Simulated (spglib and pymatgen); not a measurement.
# YbCdCu4: a form to analyse

Space group F-43m (No. 216); a = b = c = 7.157 Å, α = β = γ = 90.00°

| atom | site | symmetry | x | y | z |
|---|---|---|---|---|---|
| Yb | 4c | -43m | 0.2500 | 0.2500 | 0.2500 |
| Cd | 4a | -43m | 0.0000 | 0.0000 | 0.0000 |
| Cu | 16e | .3m | 0.6253 | 0.6253 | 0.6253 |

List the strongest reflections for Cu Kα radiation (λ = 1.54184 Å).

Simulated powder pattern, Cu Kα, λ = 1.54184 Å (kinematic, ideal powder, no thermal factors, no anomalous dispersion; the 30 strongest lines at most, above 1 %, up to 2θ = 90°):

| 2θ (°) | d (Å) | I/Imax (%) | hkl |
|---|---|---|---|
| 21.50 | 4.132 | 8.5 | (111) |
| 24.88 | 3.579 | 2.8 | (200) |
| 35.47 | 2.531 | 56 | (220) |
| 41.86 | 2.158 | 100 | (311) |
| 43.82 | 2.066 | 19 | (222) |
| 56.00 | 1.642 | 2.6 | (331) |
| 57.59 | 1.600 | 1.3 | (420) |
| 63.70 | 1.461 | 20 | (422) |
| 68.07 | 1.377 | 30 | (511)+(333) |
| 75.08 | 1.265 | 22 | (440) |
| 79.17 | 1.210 | 2.1 | (531) |
| 85.88 | 1.132 | 8.9 | (620) |
| 89.87 | 1.091 | 11 | (533) |

The structure is the DFT-relaxed one (GGA, GGA+U or r2SCAN) of Materials Project entry mp-12009. Analysis: spglib and pymatgen, 0.01 Å.
